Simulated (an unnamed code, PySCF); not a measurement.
Al(H)2(iPr) (C₃H₉Al), SMILES C[CH](C)[AlH2].

Geometry: PBE0-D3(BJ)/def2-SVP.

Vertical ionisation energy (IE) and electron affinity (EA) in eV. Rows of orbital energies are one-electron estimates. Where ΔSCF, EOM or ADC give a negative EA the extra electron is unbound and the value depends on the basis.

```
level                                                                  IE     EA
-------------------------------------------------------------------  ----  -----
−ε(HOMO), −ε(LUMO), CAM-B3LYP/def2-TZVP (PySCF)                         …      …
−ε(HOMO), −ε(LUMO), PBE/def2-TZVP (PySCF)                            5.97   2.15
ΔSCF, PBE0/def2-SVPD (unnamed code), final states of multiplicity 2 and 2  9.17  -0.12
ΔSCF, PBE/def2-SVPD (unnamed code), final states of multiplicity 2 and 2   8.96  -0.04
```

Question: Complete the blanks. (An estimate is asked for; the answer gives what the named calculation found.)

Answer: 
- −ε(HOMO), −ε(LUMO), CAM-B3LYP/def2-TZVP (PySCF), IE: 8.52
- −ε(HOMO), −ε(LUMO), CAM-B3LYP/def2-TZVP (PySCF), EA: 0.48

Question: What vertical singlet–triplet gap does ΔSCF give with PBE0/def2-SVPD (unnamed code) and with PBE/def2-SVPD (unnamed code)? (Estimate from the structure and the level; the computed values follow.)

Answer: 4.14 and 3.88 eV (triplet above singlet where positive).
